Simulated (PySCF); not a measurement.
Gas-phase reaction: 4 BF3.H2O + B2O2 = 6 BF2OH + H2

Energies from PySCF, thermal terms from the rigid-rotor harmonic-oscillator model, ideal gas at 1 bar. † marks an energy on the PBE0/def2-TZVP geometry and frequencies; other levels use their own. MP2 freezes the core. 6-31G* has spherical d functions here. All species are closed-shell singlets. B3LYP is the form with VWN-RPA correlation. Adducts (BF3.H2O) have no counterpoise correction, and HF, PBE, BLYP, B3LYP and PBE0 lack dispersion. BF3.H2O, BF2OH: computed as isolated molecules; such fragments, hydroxides, amides, oligomers or adducts are transient or little studied in the gas. MP2 isn't extrapolated to the basis-set limit; its ΔH°(298 K) is -429.9 kJ in def2-SVP and -463.7 kJ in def2-TZVPP. The harmonic model lacks anharmonicity and excited electronic states, which grow with temperature; levels with a mode under 35 cm⁻¹ are left out. Internal rotation in BF3.H2O, BF2OH is treated as a harmonic vibration of one conformer, which makes the entropy rough.

ΔH° and ΔS° at 298 K: B3LYP/6-31G* -500 kJ, 243 J/K; BLYP/def2-TZVP† -508 kJ, 235 J/K; MP2/def2-SVP† -430 kJ, 235 J/K.

Q: With the heat capacities included, give log10 K (1 bar) at 500, 1000, 1400, 1600, 2500 K from B3LYP/6-31G*, BLYP/def2-TZVP†, MP2/def2-SVP†.

A: 
```
T (K)  B3LYP/6-31G*  BLYP/def2-TZVP†  MP2/def2-SVP†
-----  ------------  ---------------  -------------
500            64.7             65.1           56.9
1000           37.8             37.8           33.8
1400           29.9             29.8           26.9
1600           27.4             27.3           24.7
2500           21.0             20.7           19.1
```
